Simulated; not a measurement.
# Squeezing and shearing P2_1/m (COD entry) LaCN2Cl, displaced supercell (120 atoms)

Aim: relax P2_1/m (COD entry) LaCN2Cl, displaced supercell (120 atoms), then change its volume and shape to read moduli from the stress.

Main program and level: unnamed code; Kohn-Sham DFT, PBE, PAW (set soft_2), plane waves.

## Step 1: Starting point

The cell holds 120 atoms: 24 La, 24 C, 48 N and 24 Cl. Cell: a = 10.874 Å, b = 12.333 Å, c = 15.100 Å, α = 90.0°, β = 101.0°, γ = 90.0°. It derives from LaCN2Cl (P2_1/m, COD entry), repeated 2×3×2. P2_1/m (COD entry) LaCN2Cl (cell 5.33, 4.03, 7.545, 90, 100.8, 90), 2 x 3 x 2 conventional cells, biaxial (x, y) strain +2 %; every coordinate displaced by a Gaussian of 0.03 Å.

Limits known from the start: Sampling is at Γ alone. Spin–orbit coupling is left out, which matters for the levels of the heavy elements.

## Step 2: Single point at the start

A single point comes first, to see the forces before anything moves.

input.yaml

```yaml
crystal:
  lattice:
    - [10.87402, 0.0, 0.0]
    - [0.0, 12.33333, 0.0]
    - [-2.87075, 0.0, 14.82419]
  atoms:
    - { symbol: La, position: [0.40758, 0.08625, 0.13269] }
    - { symbol: La, position: [0.08779, 0.24699, 0.37047] }
    - { symbol: C, position: [0.32729, 0.08235, 0.32058] }
    - { symbol: C, position: [0.17404, 0.25258, 0.18056] }
    - { symbol: "N", position: [0.27791, 0.24902, 0.16812] }
    - { symbol: "N", position: [0.22002, 0.08786, 0.33414] }
    - { symbol: "N", position: [0.06007, 0.25159, 0.19002] }
    - { symbol: "N", position: [0.43689, 0.08572, 0.30881] }
    - { symbol: Cl, position: [0.37076, 0.25114, 0.47924] }
    - { symbol: Cl, position: [0.12952, 0.07907, 0.02505] }
    - { symbol: La, position: [0.4137, 0.08661, 0.6316] }
    - { symbol: La, position: [0.0914, 0.25273, 0.87109] }
    - { symbol: C, position: [0.32317, 0.08559, 0.82157] }
    - { symbol: C, position: [0.17628, 0.252, 0.67933] }
    - { symbol: "N", position: [0.28614, 0.25, 0.66924] }
    - { symbol: "N", position: [0.2202, 0.0864, 0.8319] }
    - { symbol: "N", position: [0.06152, 0.24871, 0.6948] }
    - { symbol: "N", position: [0.44077, 0.0831, 0.81249] }
    - { symbol: Cl, position: [0.37342, 0.25039, 0.98103] }
    - { symbol: Cl, position: [0.13007, 0.08264, 0.51981] }
    - { symbol: La, position: [0.41046, 0.41796, 0.12912] }
    - { symbol: La, position: [0.0877, 0.58362, 0.37062] }
    - { symbol: C, position: [0.32546, 0.41683, 0.32042] }
    - { symbol: C, position: [0.16944, 0.5811, 0.17795] }
    - { symbol: "N", position: [0.28195, 0.58369, 0.17166] }
    - { symbol: "N", position: [0.21564, 0.41186, 0.3312] }
    - { symbol: "N", position: [0.05847, 0.58461, 0.19028] }
    - { symbol: "N", position: [0.43882, 0.41546, 0.30996] }
    - { symbol: Cl, position: [0.36991, 0.58238, 0.47435] }
    - { symbol: Cl, position: [0.13244, 0.41404, 0.02284] }
    - { symbol: La, position: [0.41101, 0.41637, 0.62939] }
    - { symbol: La, position: [0.08868, 0.58579, 0.8701] }
    - { symbol: C, position: [0.32707, 0.41868, 0.81757] }
    - { symbol: C, position: [0.17228, 0.5846, 0.67826] }
    - { symbol: "N", position: [0.28141, 0.5809, 0.66657] }
    - { symbol: "N", position: [0.21285, 0.4146, 0.83172] }
    - { symbol: "N", position: [0.05782, 0.58329, 0.69013] }
    - { symbol: "N", position: [0.43846, 0.41632, 0.809] }
    - { symbol: Cl, position: [0.37403, 0.58446, 0.97968] }
    - { symbol: Cl, position: [0.1263, 0.41577, 0.52333] }
    - { symbol: La, position: [0.41134, 0.75069, 0.13188] }
    - { symbol: La, position: [0.08569, 0.91635, 0.3666] }
    - { symbol: C, position: [0.32523, 0.74922, 0.32326] }
    - { symbol: C, position: [0.17272, 0.91815, 0.18066] }
    - { symbol: "N", position: [0.28712, 0.91923, 0.16925] }
    - { symbol: "N", position: [0.21949, 0.74827, 0.32906] }
    - { symbol: "N", position: [0.06128, 0.91868, 0.19175] }
    - { symbol: "N", position: [0.44214, 0.75108, 0.30812] }
    - { symbol: Cl, position: [0.37786, 0.91681, 0.47827] }
    - { symbol: Cl, position: [0.1294, 0.75089, 0.01914] }
    - { symbol: La, position: [0.41247, 0.74948, 0.63425] }
    - { symbol: La, position: [0.08544, 0.91342, 0.86665] }
    - { symbol: C, position: [0.32052, 0.74974, 0.81962] }
    - { symbol: C, position: [0.17705, 0.9163, 0.68087] }
    - { symbol: "N", position: [0.28396, 0.91575, 0.67166] }
    - { symbol: "N", position: [0.21879, 0.74994, 0.83337] }
    - { symbol: "N", position: [0.06263, 0.91847, 0.68923] }
    - { symbol: "N", position: [0.43694, 0.75301, 0.80675] }
    - { symbol: Cl, position: [0.37088, 0.91741, 0.97765] }
    - { symbol: Cl, position: [0.12645, 0.74377, 0.52367] }
    - { symbol: La, position: [0.91355, 0.08485, 0.13501] }
    - { symbol: La, position: [0.5878, 0.24593, 0.36762] }
    - { symbol: C, position: [0.82576, 0.08256, 0.3199] }
    - { symbol: C, position: [0.67694, 0.24942, 0.18034] }
    - { symbol: "N", position: [0.78498, 0.2501, 0.17068] }
    - { symbol: "N", position: [0.70962, 0.08684, 0.3298] }
    - { symbol: "N", position: [0.55867, 0.24872, 0.1893] }
    - { symbol: "N", position: [0.94325, 0.08384, 0.31362] }
    - { symbol: Cl, position: [0.87199, 0.25309, 0.48088] }
    - { symbol: Cl, position: [0.62923, 0.08029, 0.02299] }
    - { symbol: La, position: [0.90871, 0.08219, 0.63113] }
    - { symbol: La, position: [0.58563, 0.25031, 0.86522] }
    - { symbol: C, position: [0.82691, 0.08713, 0.82124] }
    - { symbol: C, position: [0.66738, 0.2525, 0.67796] }
    - { symbol: "N", position: [0.78442, 0.25357, 0.67042] }
    - { symbol: "N", position: [0.71397, 0.08398, 0.83283] }
    - { symbol: "N", position: [0.55829, 0.24753, 0.69135] }
    - { symbol: "N", position: [0.93951, 0.08299, 0.80606] }
    [... 36 atom lines left out ...]
    - { symbol: "N", position: [0.77956, 0.91737, 0.66501] }
    - { symbol: "N", position: [0.71438, 0.75185, 0.83136] }
    - { symbol: "N", position: [0.56387, 0.91142, 0.69246] }
    - { symbol: "N", position: [0.93916, 0.75018, 0.80967] }
    - { symbol: Cl, position: [0.87296, 0.9142, 0.97641] }
    - { symbol: Cl, position: [0.62927, 0.74734, 0.52118] }
kpoints:
  mp_grid: { grid: [1, 1, 1] }
hamiltonian:
  xc: pbe
scf:
  occupations: { method: fixed }
output:
  forces: true
```

Launch:

```bash
$ dft run input.yaml --threads 4 --pin off --max-ram 8192MiB --backend cpu --events-out ev --progress --plain --runs-dir out
```

Numbers of over 12 decimals in the logs are rounded to 6 here.

The program printed:

```text
[...]
Pseudopotentials: kind: paw
Pseudopotential: La, paw, valence charge 11, recommended cutoff 420 eV (normal), La.paw
Pseudopotential: C, paw, valence charge 4, recommended cutoff 420 eV (normal), C.paw
Pseudopotential: N, paw, valence charge 5, recommended cutoff 420 eV (normal), N.paw
Pseudopotential: Cl, paw, valence charge 7, recommended cutoff 420 eV (normal), Cl.paw
[... 5 lines on functional and potentials left out ...]
Crystal: 120 atoms, lattice volume = 1988.115 Å³
Basis set: ecut = 420 eV, 38847 PW (Γ), exchange–correlation on 150×180×216 points (8 copies of the dense FFT grid, shifted against one another)
Bands: 504, of which v1, the nominal top of the filled ones, is band 384 counted from 1 (383 counted from 0)
Symmetry: 1 space group operations
Space group: P1 (ITA 1), of the structure as read, at distance tolerance 1.3e-4 Å
k-points: 1
[... 9 lines on functional and potentials left out ...]
Initial density: superposition of atomic densities (neutral atoms: chi_scale 0, normalization atom), corrected by the library's trained network
Initial wavefunctions: pseudopotential atomic-orbital guess
[...]
SCF iter   1: F=—  HF=-200507.787927 eV  |F-HF|=—  |Δ(HF+E_count)|=         —  Δρ=3.41e-3  dr2=2.08e-1  ethr=1.77e-3  ⟨swp⟩=5.0  Hψ=1742  notcnv=0  defer=95
preconditioner: auto → Resta (q_TF=auto, 2.328 Å⁻¹)  ε∞=4.9  [insulator: Δε(μ)=3.033 eV  Ē_g=11.251 eV  n_scr=416 (ndim 8)  ℏωp=22.3 eV  f_vac=0.005  ε∞_Penn≈4.9]
[...]
SCF iter   9: F=—  HF=-200507.875751 eV  |F-HF|=—  |Δ(HF+E_count)|=   6.31e-7  Δρ=2.28e-6  dr2=1.20e-7  ethr=1.66e-10  ⟨swp⟩=2.0  Hψ=790  notcnv=0  defer=109
SCF iter  10: F=-200507.875751 eV  HF=-200507.875751 eV  |F-HF|=1.87e-8  |Δ(HF+E_count)|=   1.27e-7  Δρ=1.52e-6  dr2=5.39e-8  ethr=1.30e-11  ⟨swp⟩=4.0  Hψ=1492  notcnv=0
SCF 1 converged in 10 iterations: F = -200507.875751 eV  dr2 = 5.39e-8
[...]
SCF converged after 10 iterations
Free energy (F): -200507.875751 eV
Harris-Foulkes:  -200507.875751 eV  (|F-HF|=1.87e-8)
Internal energy: -200507.875751 eV  (E = F + TS)
E sigma→0 (E₀):  -200507.875751 eV
Fermi energy:    6.854773 eV
--- Per-component energies (eV) ---
[...]
Σ components = -200507.875751   (vs F -200507.875751, Δ=0.00e0)
--- Forces (eV/Å), atoms counted from 1 ---
  atom   1  La     0.42550851    -0.33757158    -0.05532284
  atom   2  La     0.09074067     0.69114576    -0.31087574
  atom   3  C     -1.06433654     0.65740321     0.46617146
  atom   4  C     -4.26175250    -0.27541609     0.20083248
[...]
atom 120  Cl    -0.07823413    -0.00729213     0.03857616
  max |Σ_I F_I| component: 5.25e-5 eV/Å
```

It took 20 s on 4 threads of Intel Xeon Platinum 8488C (Sapphire Rapids), shared host; peak memory 3.1 GiB.

In the SCF lines HF is the Harris–Foulkes energy and dr2 the Hartree energy of the density residual, in eV; the loop may stop once dr2 is under the threshold and the program's other checks hold. Hψ counts applications of the Hamiltonian.

The r.m.s. force at the start is 1.6 eV/Å.

## Step 3: Cell and atoms relaxed

The cell is relaxed with the atoms, since the starting lattice needn't suit this functional.

input.yaml

```yaml
crystal:
  lattice:
    - [10.87402, 0.0, 0.0]
    - [0.0, 12.33333, 0.0]
    - [-2.87075, 0.0, 14.82419]
  atoms:
    [... the 120 atom lines of step 2 ...]
kpoints:
  mp_grid: { grid: [1, 1, 1] }
hamiltonian:
  xc: pbe
scf:
  occupations: { method: fixed }
output:
  forces: true
relax:
  f_tol: 0.05
  max_steps: 150
  cell: {}
```

The program printed:

```text
[...]
Crystal: 120 atoms, lattice volume = 1988.115 Å³
Basis set: ecut = 420 eV, 38847 PW (Γ), exchange–correlation on 150×180×216 points (8 copies of the dense FFT grid, shifted against one another)
Bands: 504, of which v1, the nominal top of the filled ones, is band 384 counted from 1 (383 counted from 0)
Symmetry: 1 space group operations
[...]
k-points: 1
[...]
SCF iter   1: F=—  HF=-200507.787928 eV  |F-HF|=—  |Δ(HF+E_count)|=         —  Δρ=3.41e-3  dr2=2.08e-1  ethr=1.77e-3  ⟨swp⟩=5.0  Hψ=1742  notcnv=0  defer=95
[...]
SCF iter   9: F=—  HF=-200507.875751 eV  |F-HF|=—  |Δ(HF+E_count)|=   6.30e-7  Δρ=2.28e-6  dr2=1.20e-7  ethr=1.66e-10  ⟨swp⟩=2.0  Hψ=790  notcnv=0  defer=109
SCF iter  10: F=-200507.875751 eV  HF=-200507.875751 eV  |F-HF|=1.86e-8  |Δ(HF+E_count)|=   1.27e-7  Δρ=1.52e-6  dr2=5.39e-8  ethr=1.30e-11  ⟨swp⟩=4.0  Hψ=1492  notcnv=0
SCF 1 converged in 10 iterations: F = -200507.875751 eV  dr2 = 5.39e-8
[...]
relax step   1: F+E_penalty+E_count = -200507.87575081 eV  Δ(F+E_penalty+E_count) = +0.000e0 eV  max|allowed force component| = 7.900e0 eV/Å  Δτ_max = 0.0000 Å  P = -3.325 GPa  Ω = 1988.115 Å³  (10 SCF iters, dr2 threshold 1.00e-7 eV, accepted)
[... from here on, the SCF cycles and remarks between the steps are left out ...]
relax step   2: F+E_penalty+E_count = -200510.37962962 eV  Δ(F+E_penalty+E_count) = -2.504e0 eV  max|allowed force component| = 2.760e0 eV/Å  Δτ_max = 0.1970 Å  P = +1.808 GPa  Ω = 1917.168 Å³  energy of the carried Pulay correction = +1.253e-1 eV  (9 SCF iters, dr2 threshold 1.20e-5 eV, accepted)
relax step   3: F+E_penalty+E_count = -200512.64838722 eV  Δ(F+E_penalty+E_count) = -2.269e0 eV  max|allowed force component| = 2.476e-1 eV/Å  Δτ_max = 0.1525 Å  P = -0.123 GPa  Ω = 1963.745 Å³  energy of the carried Pulay correction = +4.252e-2 eV  (9 SCF iters, dr2 threshold 1.20e-5 eV, accepted)
relax step   4: F+E_penalty+E_count = -200512.67744599 eV  Δ(F+E_penalty+E_count) = -2.906e-2 eV  max|allowed force component| = 1.874e-1 eV/Å  Δτ_max = 0.0463 Å  P = -0.250 GPa  Ω = 1971.346 Å³  energy of the carried Pulay correction = +2.920e-2 eV  (7 SCF iters, dr2 threshold 3.83e-6 eV, accepted)
relax step   5: F+E_penalty+E_count = -200512.76168280 eV  Δ(F+E_penalty+E_count) = -8.424e-2 eV  max|allowed force component| = 1.380e-1 eV/Å  Δτ_max = 0.0528 Å  P = +0.008 GPa  Ω = 1958.402 Å³  energy of the carried Pulay correction = +5.191e-2 eV  (8 SCF iters, dr2 threshold 2.19e-6 eV, accepted)
relax step   6: F+E_penalty+E_count = -200512.78437456 eV  Δ(F+E_penalty+E_count) = -2.269e-2 eV  max|allowed force component| = 1.025e-2 eV/Å  Δτ_max = 0.0183 Å  P = +0.004 GPa  Ω = 1960.013 Å³  energy of the carried Pulay correction = +4.908e-2 eV  (7 SCF iters, dr2 threshold 1.19e-6 eV, accepted)
relax step   7: F+E_penalty+E_count = -200512.75516110 eV  Δ(F+E_penalty+E_count) = +2.921e-2 eV  max|allowed force component| = 9.963e-3 eV/Å  Δτ_max = 0.0000 Å  P = -0.008 GPa  Ω = 1960.013 Å³  stress off target by 8.25e-2 GPa  SCF on the basis re-selected at this cell (its energy is not comparable with the rows above)  (7 SCF iters)
relax step   8: F+E_penalty+E_count = -200512.75459189 eV  Δ(F+E_penalty+E_count) = +5.692e-4 eV  max|allowed force component| = 4.355e-3 eV/Å  Δτ_max = 0.0037 Å  P = +0.005 GPa  Ω = 1960.555 Å³  energy of the carried Pulay correction = -1.483e-3 eV  (7 SCF iters, dr2 threshold 1.70e-8 eV, accepted)
relax step   9: F+E_penalty+E_count = -200512.75713929 eV  Δ(F+E_penalty+E_count) = -2.547e-3 eV  max|allowed force component| = 4.334e-3 eV/Å  Δτ_max = 0.0000 Å  P = +0.007 GPa  Ω = 1960.555 Å³  stress off target by 1.96e-2 GPa  SCF on the basis re-selected at this cell (its energy is not comparable with the rows above)  (6 SCF iters)
basis re-selected at this cell: Δ(F+E_penalty+E_count) = -2.547e-3 eV, ΔP = +0.002 GPa vs the last step (what re-selecting the basis moved, of the pressure what is left beyond the Pulay correction that the steps carried, after the strain that the cell walked since its last selection, [...]
SCF converged after 6 iterations
Free energy (F): -200512.757139 eV
[...]
Internal energy: -200512.757139 eV  (E = F + TS)
E sigma→0 (E₀):  -200512.757139 eV
Fermi energy:    6.865447 eV
[...]
Σ components = -200512.757139   (vs F -200512.757139, Δ=0.00e0)
--- Forces (eV/Å), atoms counted from 1 ---
  atom   1  La     0.00193659    -0.00042186    -0.00046471
  atom   2  La    -0.00226036     0.00006478    -0.00155307
  atom   3  C      0.00101116    -0.00044941    -0.00214645
  atom   4  C      0.00022690    -0.00018891     0.00210210
[...]
atom 120  Cl    -0.00288426     0.00027471    -0.00318972
  max |Σ_I F_I| component: 1.44e-5 eV/Å
--- Stress (GPa, compression-positive) ---
        0.011339      -0.000594       0.012693
       -0.000594       0.009109      -0.000105
        0.012692      -0.000105       0.000040
  P = ⅓ Tr σ = 0.0068 GPa (0.068 kbar)
--- Relaxed structure (7 steps of the walk, 7 accepted, 2 SCFs on fresh bases) ---
  F+E_penalty+E_count = -200512.75713929 eV   max|allowed force component| = 4.334e-3 eV/Å   (the final SCF, on the basis selected at the relaxed cell)
  cell:  # Å, volume = 1960.5546 Å³
    - [10.743048, 5.6447659731763973e-5, 0.043417]
    - [6.40230214032673e-5, 12.124076, 2.4959869970625954e-5]
    - [-2.776984, 1.5098579712569434e-5, 15.041073]
  atoms:
    - { symbol: La, position: [0.411529, 0.083376, 0.132390] }
    - { symbol: La, position: [0.087681, 0.250038, 0.368219] }
    - { symbol: C, position: [0.326097, 0.083389, 0.321249] }
    - { symbol: C, position: [0.173073, 0.250039, 0.179329] }
[...]
- { symbol: Cl, position: [0.626290, 0.750025, 0.520342] }
```

It took 2.6 min on 4 threads; peak memory 3.1 GiB; 9.6 min of CPU time.

The relaxation converged after 7 steps, with a largest force component of 0.0043 eV/Å.

[end of part 1 of 3]

[Logs are printed without paths, hosts, clocks, repeated set-up lines and the standing remarks that a program may print on its own settings, such as how far it seeks lower states.]

[Hosts, paths, dates, database ids (printed as entryN), source tags and the programs' standing remarks are cut or masked in the printed files.]
